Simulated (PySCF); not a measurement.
Gas-phase reaction: Si(CH3)4 + (CH3)2Si → 2 CH3SiH2 + 2 C2H4

Energies from PySCF, thermal terms from the rigid-rotor harmonic-oscillator model, ideal gas at 1 bar. † marks an energy on the PBE0/def2-TZVP geometry and frequencies; other levels use their own. MP2 freezes the core. 6-31G* has spherical d functions here. Open shells (unrestricted): CH3SiH2 (multiplicity 2); the rest are closed-shell singlets. B3LYP is the form with VWN-RPA correlation. (CH3)2Si, CH3SiH2: computed as isolated molecules; such fragments, hydroxides, amides, oligomers or adducts are transient or little studied in the gas. MP2 isn't extrapolated to the basis-set limit.

```tsv
level	ΔH°(298 K), kJ
B3LYP/6-31G*	412
B3LYP/def2-TZVP†	400
MP2/def2-TZVPP†	467
PBE/def2-TZVP†	[?]
LDA/def2-TZVP†	[?]
```

Task: Complete the blanks.

Result: 
- PBE/def2-TZVP†, ΔH°(298 K), kJ: 429
- LDA/def2-TZVP†, ΔH°(298 K), kJ: 529
